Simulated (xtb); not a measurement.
xtb input (GFN2-xTB):

```bash
xtb mol.xyz --gfn 2 --sp --chrg -1 --uhf 0
```
mol.xyz:
```
3

Au    -0.00126760    -0.00826380    -0.73958970
Au     2.35265535     0.00544869     0.36574894
Au    -2.35138774     0.00281510     0.37384076
```

Output:

```
           -------------------------------------------------
          |                Calculation Setup                |
           -------------------------------------------------

           -------------------------------------------------
          |                 G F N 2 - x T B                 |
           -------------------------------------------------

        Reference                      10.1021/acs.jctc.8b01176
      * Hamiltonian:
        H0-scaling (s, p, d)           1.850000    2.230000    2.230000
        zeta-weighting                 0.500000
      * Dispersion:
        s8                             2.700000
        a1                             0.520000
        a2                             5.000000
        s9                             5.000000
      * Repulsion:
        kExp                           1.500000    1.000000
        rExp                           1.000000
      * Coulomb:
        alpha                          2.000000
        third order                    shell-resolved
        anisotropic                    true
        a3                             3.000000
        a5                             4.000000
        cn-shift                       1.200000
        cn-exp                         4.000000
        max-rad                        5.000000

          ...................................................
          :                      SETUP                      :
          :.................................................:
          :  # basis functions                  30          :
          :  # atomic orbitals                  27          :
          :  # shells                            9          :
          :  # electrons                        34          :
          :  max. iterations                   250          :
          :  Hamiltonian                  GFN2-xTB          :
          :  restarted?                      false          :
          :  GBSA solvation                  false          :
          :  PC potential                    false          :
          :  electronic temp.          300.0000000     K    :
          :  accuracy                    1.0000000          :
          :  -> integral cutoff          0.2500000E+02      :
          :  -> integral neglect         0.1000000E-07      :
          :  -> SCF convergence          0.1000000E-05 Eh   :
          :  -> wf. convergence          0.1000000E-03 e    :
          :  Broyden damping             0.4000000          :
          :  net charge                         -1          :
          :  unpaired electrons                  0          :
          ...................................................

 iter      E             dE          RMSdq      gap      omega  full diag
   1    -11.7815646 -0.117816E+02  0.218E+01    3.21       0.0  T
   2    -11.7826041 -0.103946E-02  0.141E+01    3.23       1.0  T
   3    -11.7833345 -0.730425E-03  0.999E-01    3.36       1.0  T
   4    -11.7833860 -0.515182E-04  0.668E-01    3.34       1.0  T
   5    -11.7833993 -0.132801E-04  0.187E-01    3.35       1.0  T
   6    -11.7834005 -0.115141E-05  0.327E-02    3.35       1.8  T
   7    -11.7834008 -0.333001E-06  0.744E-03    3.35       7.8  T
   8    -11.7834008 -0.103463E-07  0.330E-03    3.35      17.5  T
   9    -11.7834008 -0.831175E-09  0.634E-04    3.35      91.1  T
  10    -11.7834008 -0.469651E-10  0.204E-05    3.35    2832.9  T

   *** convergence criteria satisfied after 10 iterations ***

         #    Occupation            Energy/Eh            Energy/eV
      -------------------------------------------------------------
         1        2.0000           -0.1782028              -4.8491
       ...           ...                  ...                  ...
        11        2.0000           -0.1221974              -3.3252
        12        2.0000           -0.1160687              -3.1584
        13        2.0000           -0.1150680              -3.1312
        14        2.0000           -0.1098145              -2.9882
        15        2.0000           -0.1027466              -2.7959
        16        2.0000           -0.0992891              -2.7018
        17        2.0000           -0.0805673              -2.1923 (HOMO)
        18                          0.0424808               1.1560 (LUMO)
        19                          0.1565645               4.2603
        20                          0.1896421               5.1604
        21                          0.1925599               5.2398
        22                          0.1995251               5.4294
       ...                                ...                  ...
        27                          1.1400479              31.0223
      -------------------------------------------------------------
                  HL-Gap            0.1230481 Eh            3.3483 eV
             Fermi-level           -0.0190433 Eh           -0.5182 eV

 SCC (total)                   0 d,  0 h,  0 min,  0.003 sec
 SCC setup                      ...        0 min,  0.000 sec (  2.134%)
 Dispersion                     ...        0 min,  0.000 sec (  0.592%)
 classical contributions        ...        0 min,  0.000 sec (  0.504%)
 integral evaluation            ...        0 min,  0.001 sec ( 21.311%)
 iterations                     ...        0 min,  0.001 sec ( 45.847%)
 molecular gradient             ...        0 min,  0.001 sec ( 26.799%)
 printout                       ...        0 min,  0.000 sec (  2.503%)

         :::::::::::::::::::::::::::::::::::::::::::::::::::::
         ::                     SUMMARY                     ::
         :::::::::::::::::::::::::::::::::::::::::::::::::::::
         :: total energy             -11.779458160796 Eh    ::
         :: gradient norm              0.020137960508 Eh/a0 ::
         :: HOMO-LUMO gap              3.348308955756 eV    ::
         ::.................................................::
         :: SCC energy               -11.783400851808 Eh    ::
         :: -> isotropic ES            0.089501077759 Eh    ::
         :: -> anisotropic ES          0.000200587409 Eh    ::
         :: -> anisotropic XC         -0.002438787936 Eh    ::
         :: -> dispersion             -0.002911425194 Eh    ::
         :: repulsion energy           0.003942691012 Eh    ::
         :: add. restraining           0.000000000000 Eh    ::
         :: total charge              -1.000000000000 e     ::
         :::::::::::::::::::::::::::::::::::::::::::::::::::::

           -------------------------------------------------
          |                Property Printout                |
           -------------------------------------------------

    * Orbital Energies and Occupations

         #    Occupation            Energy/Eh            Energy/eV
      -------------------------------------------------------------
         1        2.0000           -0.1782028              -4.8491
       ...           ...                  ...                  ...
         5        2.0000           -0.1282394              -3.4896
         6        2.0000           -0.1278842              -3.4799
         7        2.0000           -0.1224910              -3.3331
         8        2.0000           -0.1222969              -3.3279
         9        2.0000           -0.1222483              -3.3265
        10        2.0000           -0.1222154              -3.3256
        11        2.0000           -0.1221974              -3.3252
        12        2.0000           -0.1160687              -3.1584
        13        2.0000           -0.1150680              -3.1312
        14        2.0000           -0.1098145              -2.9882
        15        2.0000           -0.1027466              -2.7959
        16        2.0000           -0.0992891              -2.7018
        17        2.0000           -0.0805673              -2.1923 (HOMO)
Note: The following floating-point exceptions are signalling: IEEE_DENORMAL
normal termination of xtb
        18                          0.0424808               1.1560 (LUMO)
        19                          0.1565645               4.2603
        20                          0.1896421               5.1604
        21                          0.1925599               5.2398
        22                          0.1995251               5.4294
        23                          0.2021013               5.4995
        24                          0.2065387               5.6202
        25                          0.2254881               6.1358
        26                          0.5758299              15.6691
        27                          1.1400479              31.0223
      -------------------------------------------------------------
                  HL-Gap            0.1230481 Eh            3.3483 eV
             Fermi-level           -0.0190433 Eh           -0.5182 eV

     #   Z          covCN         q      C6AA      α(0)
     1  79 Au       1.818    -0.418   334.698    35.046
     2  79 Au       0.909    -0.291   322.443    34.414
     3  79 Au       0.909    -0.291   322.443    34.414

 Mol. C6AA /au·bohr⁶  :       2938.524596
 Mol. C8AA /au·bohr⁸  :     287083.176167
 Mol. α(0) /au        :        103.873125

Wiberg/Mayer (AO) data.
largest (>0.10) Wiberg bond orders for each atom

 ---------------------------------------------------------------------------
     #   Z sym  total        # sym  WBO       # sym  WBO       # sym  WBO
 ---------------------------------------------------------------------------
     1  79 Au   1.838 --     2 Au   0.919     3 Au   0.919
     2  79 Au   1.115 --     1 Au   0.919     3 Au   0.197
     3  79 Au   1.115 --     1 Au   0.919     2 Au   0.197
 ---------------------------------------------------------------------------

Topologies differ in total number of bonds
Writing topology from bond orders to xtbtopo.mol

molecular dipole:
                 x           y           z       tot (Debye)
 q only:        0.000       0.002       0.178
   full:       -0.001      -0.005      -0.444       1.129
molecular quadrupole (traceless):
                xx          xy          yy          xz          yz          zz
 q only:      -10.942      -0.010       6.297       0.027      -0.018       4.645
  q+dip:      -16.345      -0.014       8.925       0.041      -0.017       7.419
   full:      -20.784      -0.018      11.501       0.052      -0.025       9.283

           -------------------------------------------------
          | TOTAL ENERGY              -11.779458160796 Eh   |
          | GRADIENT NORM               0.020137960508 Eh/α |
          | HOMO-LUMO GAP               3.348308955756 eV   |
           -------------------------------------------------

------------------------------------------------------------------------
------------------------------------------------------------------------
 total:
 SCF:
```

This state (charge -1, singlet) is run at the relaxed geometry of the species with charge 0 and multiplicity 2.
